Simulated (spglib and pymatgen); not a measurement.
Space group P-1 (No. 2); a = 6.984 Å, b = 7.263 Å, c = 10.937 Å, α = 102.91°, β = 108.22°, γ = 95.12°

| atom | site | symmetry | x | y | z |
|---|---|---|---|---|---|
| Tm | 2i | 1 | 0.6656 | 0.1025 | 0.7304 |
| Tm | 2i | 1 | 0.6222 | 0.3366 | 0.2333 |
| W | 2i | 1 | 0.2740 | 0.1835 | 0.8663 |
| W | 2i | 1 | 0.2329 | 0.4143 | 0.3745 |
| Br | 2i | 1 | 0.2656 | 0.0102 | 0.5201 |
| Br | 2i | 1 | 0.8092 | 0.2767 | 0.0166 |
| O | 2i | 1 | 0.3498 | 0.2683 | 0.0453 |
| O | 2i | 1 | 0.0000 | 0.1136 | 0.7967 |
| O | 2i | 1 | 0.6466 | 0.6286 | 0.2011 |
| O | 2i | 1 | 0.5950 | 0.0141 | 0.1888 |
| O | 2i | 1 | 0.0388 | 0.6516 | 0.6683 |
| O | 2i | 1 | 0.2743 | 0.6067 | 0.3008 |
| O | 2i | 1 | 0.3390 | 0.5031 | 0.5559 |
| O | 2i | 1 | 0.3423 | 0.2154 | 0.2943 |

Task: List the strongest reflections for Cu Kα1 radiation (λ = 1.54056 Å).

Result: Simulated powder pattern, Cu Kα1, λ = 1.54056 Å (kinematic, ideal powder, no thermal factors, no anomalous dispersion; the 30 strongest lines at most, above 1 %, up to 2θ = 90°):

```
2θ (°)  d (Å)  I/Imax (%)                hkl
------  -----  ----------  -----------------
13.54   6.535          25              (100)
17.70   5.007          17              (002)
18.24   4.859          12           (-1 0 2)
18.86   4.702          11           (0 -1 2)
23.62   3.763         6.7           (-1 1 2)
24.68   3.604         100           (0 -2 1)
25.84   3.445          51              (102)
26.34   3.381         6.9           (0 -1 3)
27.27   3.267          35              (200)
27.59   3.231          26  (-2 1 1)+(1 -2 1)
28.95   3.082         8.9           (-1 2 1)
29.89   2.987          25           (2 1 -2)
29.93   2.983          14           (-2 1 2)
30.63   2.916          31           (-1 1 3)
32.68   2.738          10  (2 1 -3)+(1 2 -3)
33.35   2.685          26           (1 1 -4)
34.58   2.592         9.4           (-2 1 3)
35.47   2.529          19              (121)
36.06   2.489          20           (2 -2 1)
36.59   2.454          11           (1 -2 3)
37.56   2.393         7.8           (2 1 -4)
38.14   2.358         8.9           (2 2 -1)
38.65   2.328         9.0           (-1 1 4)
41.07   2.196         7.2           (1 -1 4)
45.35   1.998         8.4           (-1 3 2)
48.33   1.882          11  (2 3 -3)+(-2 2 4)
50.62   1.802          13           (0 -4 2)
51.09   1.786         8.6              (302)
51.13   1.785         9.8           (1 3 -5)
56.96   1.615         8.5  (2 -4 2)+(-4 2 2)
```

Structure: Materials Project mp-1192455, relaxed with DFT. By spglib and pymatgen, symprec 0.01 Å.
